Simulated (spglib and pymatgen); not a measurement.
Sc₂Ni₂Sn in P4/mbm

```cif
data_Ni4Sc4Sn2
_chemical_formula_sum 'Sc4 Ni4 Sn2'
_space_group_name_H-M_alt 'P4/mbm'
_space_group_IT_number 127
_space_group_name_Hall '-P 4 2ab'
_cell_length_a 7.06098
_cell_length_b 7.06098
_cell_length_c 3.39105
_cell_angle_alpha 90.000
_cell_angle_beta 90.000
_cell_angle_gamma 90.000
loop_
_atom_site_label
_atom_site_type_symbol
_atom_site_symmetry_multiplicity
_atom_site_Wyckoff_symbol
_atom_site_fract_x
_atom_site_fract_y
_atom_site_fract_z
_atom_site_occupancy
Sc1 Sc 4 h 0.32912 0.17088 0.50000 1
Ni1 Ni 4 g 0.12252 0.37748 0.00000 1
Sn1 Sn 2 a 0.00000 0.00000 0.00000 1
```

How many optical modes are there at Γ, of which symmetry, and which show in IR and Raman spectra?

Point group 4/mmm, 10 atoms in the primitive cell, 30 modes. Γ = 2A1g + 2A2g + 2B1g + 2B2g + 2Eg + A1u + 3A2u + 2B1u + 6Eu. Acoustic: A2u + Eu. IR active: 2A2u + 5Eu. Raman active: 2A1g + 2B1g + 2B2g + 2Eg. Silent: 2A2g + A1u + 2B1u. (Labels as in phonopy's character tables, standard setting.)

Which tensor components does the point group allow?


- Point group: 4/mmm
- Centre of inversion: yes
- Chiral (Sohncke) group: no
- Spontaneous polarisation: forbidden
- Dielectric tensor: 2 independent; non-zero ε11, ε22, ε33
- Piezoelectric tensor: all zero
- Elastic tensor: 6 independent; non-zero C11, C12, C13, C22, C23, C33, C44, C55, C66

(Cartesian frame: a along x, b in the xy plane; Voigt indices.)

Coordinates from mp-3363 of the Materials Project (computed, not measured). By spglib and pymatgen, symprec 0.01 Å.
